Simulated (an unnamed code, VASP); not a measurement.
# Si3Ni4Ge (random alloy of the MnP-type NiSi-NiGe line, x = 0.25) in two plane-wave programs

Aim: how closely do two programs agree when they are given the same cell, functional and k mesh? Of the first pair: The structure shown is the start of the unnamed-code relaxation below; VASP solves that cell, so the two are compared at the walk's first step.

Method: plane waves, with VASP 6.6.1 beside it; PBE, in the unnamed code.

## Step 1: Set-up

The cell holds 64 atoms: 32 Ni, 24 Si and 8 Ge. Its edges and angles: a = 10.495 Å, b = 6.755 Å, c = 11.370 Å, α = 90.0°, β = 90.0°, γ = 90.0°. It derives from SiNi (MnP-type NiSi-NiGe), repeated 2×2×2. MnP-type NiSi-NiGe: 64 atoms, 8 of 32 Si sites given to Ge at random, cell and internal coordinates interpolated linearly between the end members (Vegard's rule); (so at first; earlier steps may have moved the atoms), displaced by a Gaussian of 0.02 A. Lattice constants are starting values near those of PBE.

## Step 2: unnamed code: relaxation, PBE

The unnamed code runs on its default PAW (the set named soft_2) files.

The two programs are compared at the cell with which this relaxation starts, whose forces are those of its first step.

input.yaml

```yaml
crystal:
  lattice:
    - [10.495, 0.0, 0.0]
    - [0.0, 6.755, 0.0]
    - [0.0, 0.0, 11.37]
  atoms:
    - { symbol: Ni, position: [0.007, 0.12319, 0.09282] }
    - { symbol: Ni, position: [0.24406, 0.37756, 0.3397] }
    - { symbol: Ni, position: [0.49943, 0.37275, 0.40681] }
    - { symbol: Ni, position: [0.25342, 0.12933, 0.15263] }
    - { symbol: Si, position: [0.08889, 0.12386, 0.29529] }
    - { symbol: Si, position: [0.1584, 0.37449, 0.04176] }
    - { symbol: Si, position: [0.41058, 0.37673, 0.20476] }
    - { symbol: Si, position: [0.34168, 0.12767, 0.45758] }
    - { symbol: Ni, position: [0.00562, 0.12298, 0.59353] }
    - { symbol: Ni, position: [0.24432, 0.37421, 0.84468] }
    - { symbol: Ni, position: [0.49478, 0.37383, 0.90504] }
    - { symbol: Ni, position: [0.25229, 0.12301, 0.65623] }
    - { symbol: Ge, position: [0.08737, 0.12569, 0.79622] }
    - { symbol: Si, position: [0.16191, 0.37443, 0.54174] }
    - { symbol: Si, position: [0.40908, 0.38001, 0.70679] }
    - { symbol: Si, position: [0.33829, 0.12557, 0.96039] }
    - { symbol: Ni, position: [0.00413, 0.62683, 0.09428] }
    - { symbol: Ni, position: [0.24543, 0.87162, 0.34314] }
    - { symbol: Ni, position: [0.4957, 0.87674, 0.40773] }
    - { symbol: Ni, position: [0.25567, 0.62585, 0.15781] }
    - { symbol: Si, position: [0.08806, 0.62871, 0.2942] }
    - { symbol: Ge, position: [0.15993, 0.87645, 0.04317] }
    - { symbol: Si, position: [0.41266, 0.8795, 0.21054] }
    - { symbol: Si, position: [0.33684, 0.62072, 0.45581] }
    - { symbol: Ni, position: [0.0042, 0.62759, 0.59431] }
    - { symbol: Ni, position: [0.24225, 0.87409, 0.84521] }
    - { symbol: Ni, position: [0.49654, 0.87726, 0.90586] }
    - { symbol: Ni, position: [0.25352, 0.62555, 0.65697] }
    - { symbol: Ge, position: [0.08988, 0.62535, 0.79212] }
    - { symbol: Ge, position: [0.16122, 0.87536, 0.54529] }
    - { symbol: Si, position: [0.41278, 0.87555, 0.70604] }
    - { symbol: Ge, position: [0.33828, 0.62625, 0.95684] }
    - { symbol: Ni, position: [0.50324, 0.12513, 0.09266] }
    - { symbol: Ni, position: [0.74743, 0.37368, 0.3459] }
    - { symbol: Ni, position: [0.99687, 0.37676, 0.40432] }
    - { symbol: Ni, position: [0.75422, 0.12719, 0.15457] }
    - { symbol: Si, position: [0.58899, 0.1251, 0.29088] }
    - { symbol: Si, position: [0.6611, 0.37751, 0.04179] }
    - { symbol: Si, position: [0.91117, 0.37111, 0.20663] }
    - { symbol: Si, position: [0.83642, 0.12832, 0.45742] }
    - { symbol: Ni, position: [0.50385, 0.1227, 0.59599] }
    - { symbol: Ni, position: [0.74985, 0.3695, 0.84592] }
    - { symbol: Ni, position: [0.9992, 0.376, 0.90414] }
    - { symbol: Ni, position: [0.75555, 0.12446, 0.65519] }
    - { symbol: Si, position: [0.58716, 0.12663, 0.79469] }
    - { symbol: Si, position: [0.65931, 0.37654, 0.54129] }
    - { symbol: Si, position: [0.91203, 0.37514, 0.70637] }
    - { symbol: Si, position: [0.83931, 0.12757, 0.95802] }
    - { symbol: Ni, position: [0.50491, 0.62541, 0.09389] }
    - { symbol: Ni, position: [0.74728, 0.87569, 0.34495] }
    - { symbol: Ni, position: [0.99551, 0.86779, 0.40808] }
    - { symbol: Ni, position: [0.75807, 0.62631, 0.15607] }
    - { symbol: Si, position: [0.58924, 0.62465, 0.29333] }
    - { symbol: Si, position: [0.65836, 0.87347, 0.04155] }
    - { symbol: Ge, position: [0.91097, 0.87412, 0.20757] }
    - { symbol: Si, position: [0.83917, 0.62792, 0.45708] }
    - { symbol: Ni, position: [0.50807, 0.61939, 0.59261] }
    - { symbol: Ni, position: [0.74782, 0.88249, 0.84331] }
    - { symbol: Ni, position: [0.99618, 0.87433, 0.90859] }
    - { symbol: Ni, position: [0.75335, 0.62701, 0.65569] }
    - { symbol: Ge, position: [0.58707, 0.62593, 0.79419] }
    - { symbol: Ge, position: [0.66296, 0.87467, 0.54221] }
    - { symbol: Si, position: [0.91157, 0.87571, 0.70719] }
    - { symbol: Si, position: [0.83936, 0.62844, 0.95735] }
kpoints:
  mp_grid: { grid: [2, 3, 2] }
hamiltonian:
  xc: pbe
scf:
  occupations: { method: fermi_dirac, width: 0.1 }
output:
  forces: true
relax:
  f_tol: 0.04
  max_steps: 150
  cell: {}
```

The run is started by

```
dft run input.yaml --threads 6 --pin off --max-ram 102400MiB --backend cuda --events-out ev --progress --plain --runs-dir out
```

Numbers of over 12 decimals in the logs are rounded to 6 here.

What it wrote:

```text
Engine: dft, x86_64-unknown-linux-gnu
Pseudopotentials: kind: paw
Pseudopotential: Ni, paw, valence charge 18, recommended cutoff 420 eV (normal), Ni.paw
Pseudopotential: Si, paw, valence charge 4, recommended cutoff 420 eV (normal), Si.paw
Pseudopotential: Ge, paw, valence charge 14, recommended cutoff 420 eV (normal), Ge.paw
Functional definition: PBE
  parameter kappa = 0.804
  parameter beta = 0.066725
  exchange = pbe_x(kappa = kappa, mu = beta*pi^2/3)
  correlation = pbe_c(beta = beta)
concurrent solve slots: 4 of 6 are kept, ahead of what memory takes: no pass of the eigensolver takes more rounds on 4
device memory: the entry about to start is reckoned to put 15.5 GiB on a device that reports 70.6 GiB free
GPU FFT provider: cuFFT
GPU libraries: cuBLAS 13.8.2, cuFFT 12.4.0, cuSOLVER 12.3.4
Crystal: 64 atoms, lattice volume = 806.062 Å³
Basis set: ecut = 420 eV, 15741 PW (Γ), exchange–correlation on 144×96×160 points (8 copies of the dense FFT grid, shifted against one another)
Bands: 471, of which v1, the nominal top of the filled ones, is band 392 counted from 1 (391 counted from 0)
Symmetry: 1 space group operations
Space group: P1 (ITA 1), of the structure as read, at distance tolerance 9.3e-5 Å
k-points: 8 of 12 (time reversal used)
Non-local potential: Ni, projectors of the file, l = 0: 3, l = 1: 2, l = 2: 3, l = 3: 1
Non-local potential: Si, projectors of the file, l = 0: 2, l = 1: 2, l = 2: 2
Non-local potential: Ge, projectors of the file, l = 0: 2, l = 1: 2, l = 2: 3, l = 3: 1
PAW form: soft (Blöchl's): semilocal exchange-correlation on the pseudo side does not see the compensation charge
PAW one-centre angular grid: Ni, 590 points (default); XC on 64 Gauss nodes
PAW one-centre angular grid: Si, 110 points (default); XC on 64 Gauss nodes
PAW one-centre angular grid: Ge, 590 points (default); XC on 64 Gauss nodes
Initial density: superposition of atomic densities (neutral atoms: chi_scale 0, normalization atom), corrected by the library's trained network
Initial wavefunctions: pseudopotential atomic-orbital guess
GPU buffer pool allocated for 276480 grid points (all kernels)
GPU transforms: local potential and band sums: pruned to the plane-wave sphere, on 72×45×75
Functional: x = pbe(κ = 0.804, μ = 0.219515), c = pbe(β = 0.066725)
SCF iter   1: F=—  HF=-236518.417501 eV  |F-HF|=—  |Δ(HF+E_count)|=         —  Δρ=4.34e-3  dr2=6.83e-2  ethr=1.77e-3  ⟨swp⟩=5.4  Hψ=13514  notcnv=0  defer=115
preconditioner: auto → Kerker (q_TF=auto, 2.716 Å⁻¹)  [metal: Δε(μ)=0.155 eV  Ē_g=10.295 eV  σ=0.100 eV  W_gap=0.36  n_scr=272 (ndim 8)  ℏωp=30.1 eV  f_vac=0.000  D(μ)=14.83/eV (n_scr^D=74)]
SCF iter   2: F=—  HF=-236518.409450 eV  |F-HF|=—  |Δ(HF+E_count)|=   8.05e-3  Δρ=2.09e-3  dr2=2.29e-2  ethr=8.71e-6  ⟨swp⟩=2.0  Hψ=6145  notcnv=0  defer=151
SCF iter   3: F=—  HF=-236518.413685 eV  |F-HF|=—  |Δ(HF+E_count)|=   4.23e-3  Δρ=5.27e-4  dr2=3.82e-3  ethr=2.92e-6  ⟨swp⟩=2.8  Hψ=5239  notcnv=0  defer=151
SCF iter   4: F=—  HF=-236518.418195 eV  |F-HF|=—  |Δ(HF+E_count)|=   4.51e-3  Δρ=1.50e-4  dr2=8.34e-4  ethr=4.87e-7  ⟨swp⟩=2.2  Hψ=4982  notcnv=0  defer=151
SCF iter   5: F=—  HF=-236518.408191 eV  |F-HF|=—  |Δ(HF+E_count)|=   1.00e-2  Δρ=6.78e-5  dr2=1.04e-4  ethr=1.06e-7  ⟨swp⟩=2.8  Hψ=5072  notcnv=0  defer=151
SCF iter   6: F=—  HF=-236518.414199 eV  |F-HF|=—  |Δ(HF+E_count)|=   6.01e-3  Δρ=3.95e-5  dr2=2.30e-5  ethr=1.32e-8  ⟨swp⟩=2.0  Hψ=4679  notcnv=0  defer=151
SCF iter   7: F=—  HF=-236518.414146 eV  |F-HF|=—  |Δ(HF+E_count)|=   5.38e-5  Δρ=1.35e-5  dr2=2.61e-6  ethr=2.93e-9  ⟨swp⟩=2.5  Hψ=5779  notcnv=0  defer=151
SCF iter   8: F=—  HF=-236518.414145 eV  |F-HF|=—  |Δ(HF+E_count)|=   3.41e-7  Δρ=4.46e-6  dr2=3.21e-7  ethr=3.33e-10  ⟨swp⟩=2.0  Hψ=5553  notcnv=0  defer=151
SCF iter   9: F=—  HF=-236518.414145 eV  |F-HF|=—  |Δ(HF+E_count)|=   5.72e-8  Δρ=2.33e-6  dr2=1.10e-7  ethr=1.28e-11  ⟨swp⟩=4.0  Hψ=11176  notcnv=0
SCF iter  10: F=-236518.414145 eV  HF=-236518.414145 eV  |F-HF|=2.27e-8  |Δ(HF+E_count)|=   2.40e-8  Δρ=1.42e-6  dr2=2.03e-8  ethr=1.28e-11  ⟨swp⟩=4.0  Hψ=10387  notcnv=0
SCF 1 converged in 10 iterations: F = -236518.414145 eV  dr2 = 2.03e-8
  greatest PAW one-centre occupation: 1.001 electrons in one spin orbital (limit 2), on the Ni atom at site 25 (counted from 0), in its partial waves of l = 1
relax step   1: F+E_penalty+E_count = -236518.41414527 eV  Δ(F+E_penalty+E_count) = +0.000e0 eV  max|allowed force component| = 1.004e0 eV/Å  Δτ_max = 0.0000 Å  P = -0.013 GPa  Ω = 806.062 Å³  (10 SCF iters, dr2 threshold 1.00e-7 eV, accepted)
concurrent solve slots: 4 of 6 are kept, ahead of what memory takes: no pass of the eigensolver takes more rounds on 4
device memory: the entry about to start is reckoned to put 14.6 GiB (of the 15.5 GiB reckoned in all, the device holds 0.9 GiB already) on a device that reports 69.7 GiB free
GPU FFT provider: cuFFT
[...]
--- Relaxed structure (6 steps of the walk, 6 accepted, 1 SCFs on fresh bases) ---
  F+E_penalty+E_count = -236519.51185245 eV   max|allowed force component| = 1.802e-3 eV/Å   (the final SCF, on the basis selected at the relaxed cell)
  cell:  # Å, volume = 806.3086 Å³
    - [10.611826, 0.000126035, 0.000468827]
    - [8.112120067161565e-5, 6.621650, 0.000654601]
    - [0.000507914, 0.00110182, 11.474796]
  atoms:
    - { symbol: Ni, position: [0.00265035, 0.141652, 0.095398] }
    - { symbol: Ni, position: [0.247502, 0.374862, 0.344716] }
    - { symbol: Ni, position: [0.497225, 0.375039, 0.404907] }
    - { symbol: Ni, position: [0.256065, 0.133442, 0.158175] }
    - { symbol: Si, position: [0.092068, 0.127736, 0.289981] }
    - { symbol: Si, position: [0.160716, 0.374381, 0.038463] }
    - { symbol: Si, position: [0.411962, 0.376140, 0.212435] }
    - { symbol: Si, position: [0.341317, 0.127716, 0.458914] }
    - { symbol: Ni, position: [-0.0015808, 0.132447, 0.592433] }
    - { symbol: Ni, position: [0.250632, 0.367157, 0.845767] }
    - { symbol: Ni, position: [0.499106, 0.358739, 0.906346] }
    - { symbol: Ni, position: [0.257895, 0.134052, 0.653336] }
    - { symbol: Ge, position: [0.089960, 0.123938, 0.789579] }
    - { symbol: Si, position: [0.159929, 0.375515, 0.537030] }
    - { symbol: Si, position: [0.410793, 0.372362, 0.712217] }
    - { symbol: Si, position: [0.341468, 0.126055, 0.964155] }
    - { symbol: Ni, position: [0.0019094, 0.609185, 0.094657] }
    - { symbol: Ni, position: [0.247763, 0.875910, 0.342182] }
    - { symbol: Ni, position: [0.492766, 0.875746, 0.402818] }
    - { symbol: Ni, position: [0.254484, 0.617129, 0.159851] }
    - { symbol: Si, position: [0.091767, 0.623033, 0.290195] }
    - { symbol: Ge, position: [0.155589, 0.875958, 0.042726] }
    - { symbol: Si, position: [0.408586, 0.874718, 0.210533] }
    - { symbol: Si, position: [0.341274, 0.623079, 0.458220] }
    - { symbol: Ni, position: [-0.000782349, 0.618110, 0.592655] }
    - { symbol: Ni, position: [0.254320, 0.884187, 0.841974] }
    - { symbol: Ni, position: [0.500303, 0.892380, 0.905988] }
    - { symbol: Ni, position: [0.259216, 0.616303, 0.654133] }
    - { symbol: Ge, position: [0.093775, 0.626700, 0.790447] }
    - { symbol: Ge, position: [0.157989, 0.875038, 0.541327] }
    - { symbol: Si, position: [0.410238, 0.878440, 0.706667] }
    - { symbol: Ge, position: [0.346783, 0.625478, 0.958641] }
    - { symbol: Ni, position: [0.503255, 0.124205, 0.096835] }
    - { symbol: Ni, position: [0.744852, 0.375349, 0.344240] }
    - { symbol: Ni, position: [0.996649, 0.375165, 0.405287] }
    - { symbol: Ni, position: [0.749774, 0.132475, 0.155866] }
    - { symbol: Si, position: [0.589003, 0.124499, 0.289601] }
    - { symbol: Si, position: [0.658372, 0.373668, 0.038872] }
    - { symbol: Si, position: [0.908095, 0.375746, 0.214636] }
    - { symbol: Si, position: [0.840330, 0.126964, 0.458283] }
    - { symbol: Ni, position: [0.502396, 0.132992, 0.593595] }
    - { symbol: Ni, position: [0.749017, 0.368366, 0.846703] }
    - { symbol: Ni, position: [0.992632, 0.376987, 0.909052] }
    - { symbol: Ni, position: [0.755550, 0.133850, 0.655772] }
    - { symbol: Si, position: [0.592907, 0.125750, 0.785241] }
    - { symbol: Si, position: [0.660210, 0.376160, 0.536805] }
    - { symbol: Si, position: [0.908364, 0.375535, 0.712112] }
    - { symbol: Si, position: [0.840444, 0.127013, 0.964488] }
    - { symbol: Ni, position: [0.506615, 0.626892, 0.098402] }
    - { symbol: Ni, position: [0.744815, 0.875540, 0.344209] }
    - { symbol: Ni, position: [0.995293, 0.875544, 0.403826] }
    - { symbol: Ni, position: [0.749529, 0.618387, 0.154438] }
    - { symbol: Si, position: [0.590073, 0.626340, 0.290500] }
    - { symbol: Si, position: [0.660134, 0.877407, 0.041331] }
    - { symbol: Ge, position: [0.907949, 0.875008, 0.206317] }
    - { symbol: Si, position: [0.841148, 0.623710, 0.457838] }
    - { symbol: Ni, position: [0.499725, 0.617831, 0.593104] }
    - { symbol: Ni, position: [0.749605, 0.882931, 0.846613] }
    - { symbol: Ni, position: [0.988390, 0.873389, 0.907361] }
    - { symbol: Ni, position: [0.757341, 0.616415, 0.654208] }
    - { symbol: Ge, position: [0.592843, 0.625763, 0.792452] }
    - { symbol: Ge, position: [0.657309, 0.874134, 0.541326] }
    - { symbol: Si, position: [0.905433, 0.875024, 0.706859] }
    - { symbol: Si, position: [0.838063, 0.623735, 0.961694] }
```

Elapsed: 30 s, on 1 × NVIDIA H100 80GB HBM3 with 6 threads of AMD EPYC 7R13 (Zen 3), shared host; peak memory 1.5 GiB.

The column dr2 measures how far the density is from self-consistency, as an energy; F and HF (Harris–Foulkes) agree once it is small.

(Continued in part 2 of 2.)

[Lines on the potential files, build, host, timing and source positions are cut from VASP's logs without a mark.]

[Logs are printed without paths, hosts, clocks, repeated set-up lines and the standing remarks that a program may print on its own settings, such as how far it seeks lower states.]

[Hosts, paths, dates, database ids (printed as entryN), source tags and the programs' standing remarks are cut or masked in the printed files.]

[VASP runs that did not converge can be left out without a line of their own.]
